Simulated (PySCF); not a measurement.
Gas-phase reaction: 4 PO → 2 PO₂ + P₂

Method: PySCF energies plus ideal-gas RRHO corrections (1 bar). Table values come from the NASA 1993 polynomials. After a fit of one offset per element over all species, the range-separated, M06-2X, PBE0/def2-QZVP and CCSD(T)/def2-TZVPP enthalpies, where run, lie to one side of the table for PO₂ (+39 kJ/mol): a fault of the table's entry, another state or a shared error of the levels is possible; this was not checked at source. † marks an energy on the PBE0/def2-TZVP geometry and frequencies; other levels use their own. 6-31G* has spherical d functions here. Open shells (unrestricted): PO (multiplicity 2, electronic degeneracy 4), PO₂ (multiplicity 2); the rest are closed-shell singlets. Spin-orbit splitting is ignored; it lowers the true energy and changes the entropy of PO. B3LYP is the form with VWN-RPA correlation. For this reaction the table lies outside the span of B3LYP, CCSD(T), M06-2X, MP2, PBE0, r2SCAN, ωB97M-V, ωB97X-V in their largest bases here; which side is off was not settled. The harmonic model lacks anharmonicity and excited electronic states, which grow with temperature; levels with a mode under 35 cm⁻¹ are left out. The table's entry may be an old estimate for PO, PO₂, P₂ (not checked at source).

ΔH° and ΔS° at 298 K: table -367 kJ, -166 J/K; B3LYP/6-31G* -279 kJ, -168 J/K; BLYP/def2-TZVP† -292 kJ, -168 J/K; PBE/def2-SVP -335 kJ, -167 J/K.

With the heat capacities included, give log10 K at 600, 800, 1000, 1200, 1800 K for each.


| T (K) | table | B3LYP/6-31G* | BLYP/def2-TZVP† | PBE/def2-SVP |
|---|---|---|---|---|
| 600 | 23.2 | 15.5 | 16.6 | 20.4 |
| 800 | 15.2 | 9.4 | 10.3 | 13.1 |
| 1000 | 10.4 | 5.8 | 6.5 | 8.8 |
| 1200 | 7.3 | 3.4 | 3.9 | 5.9 |
| 1800 | 1.9 | -0.6 | -0.3 | 1.1 |
Ten kJ in ΔG° is worth 0.87 decades in K at 600 K and 0.29 at 1800 K. Holding ΔH° and ΔS° at their 298 K values would give 2.0 (table), -0.7 (B3LYP/6-31G*), -0.3 (BLYP/def2-TZVP†) at 1800 K.
